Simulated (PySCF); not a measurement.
Gas-phase reaction: 2 GaBr₃ + 3 F₂ ⇌ Ga₂F₆ + 3 Br₂

Computed with PySCF and rigid-rotor harmonic-oscillator thermochemistry at 1 bar. † marks an energy on the PBE0/def2-TZVP geometry and frequencies; other levels use their own. MP2 freezes the core. All species are closed-shell singlets. B3LYP is the form with VWN-RPA correlation. Br, Ga: all electrons, no relativistic terms. Ga₂F₆: computed as isolated molecules; such fragments, hydroxides, amides, oligomers or adducts are transient or little studied in the gas. MP2 isn't extrapolated to the basis-set limit.

```csv
level,"ΔH°(298 K), kJ"
B3LYP/def2-TZVP†,-1212
BLYP/def2-TZVP†,-1167
M06-2X/def2-TZVP†,(withheld)
MP2/def2-SVP†,(withheld)
PBE/def2-TZVP†,(withheld)
PBE0/def2-QZVP†,-1215
PBE0/def2-TZVP,(withheld)
r2SCAN/def2-TZVP†,-1199
LDA/def2-TZVP†,-1210
```

Q: Complete the blanks.

A: 
- M06-2X/def2-TZVP†, ΔH°(298 K), kJ: -1291
- MP2/def2-SVP†, ΔH°(298 K), kJ: -1265
- PBE/def2-TZVP†, ΔH°(298 K), kJ: -1138
- PBE0/def2-TZVP, ΔH°(298 K), kJ: -1183
